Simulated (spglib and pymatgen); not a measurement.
```
CELL_PARAMETERS angstrom
      7.08967     0.00000     0.00000
     -3.54483     6.13983     0.00000
      0.00000     0.00000     5.69342
ATOMIC_POSITIONS crystal
  Er 0.16688 0.33377 0.25000
  Er 0.83312 0.66623 0.75000
  Er 0.83312 0.16688 0.75000
  Er 0.16688 0.83312 0.25000
  Er 0.66623 0.83312 0.25000
  Er 0.33377 0.16688 0.75000
  Tm 0.33333 0.66667 0.75000
  Tm 0.66667 0.33333 0.25000
```

**Question.** Write the same structure as an XYZ file.

**Answer.** 
```xyz
8
Lattice="7.0897 0.0000 0.0000 -3.5448 6.1398 0.0000 0.0000 0.0000 5.6934" Properties=species:S:1:pos:R:3 pbc="T T T"
Er     0.0000     2.0493     1.4234
Er     3.5448     4.0905     4.2701
Er     5.3149     1.0246     4.2701
Er    -1.7701     5.1152     1.4234
Er     1.7701     5.1152     1.4234
Er     1.7747     1.0246     4.2701
Tm     0.0000     4.0932     4.2701
Tm     3.5448     2.0466     1.4234
```

The structure is the DFT-relaxed one (GGA, GGA+U or r2SCAN) of Materials Project entry mp-1184192. Analysis: spglib and pymatgen, 0.01 Å.
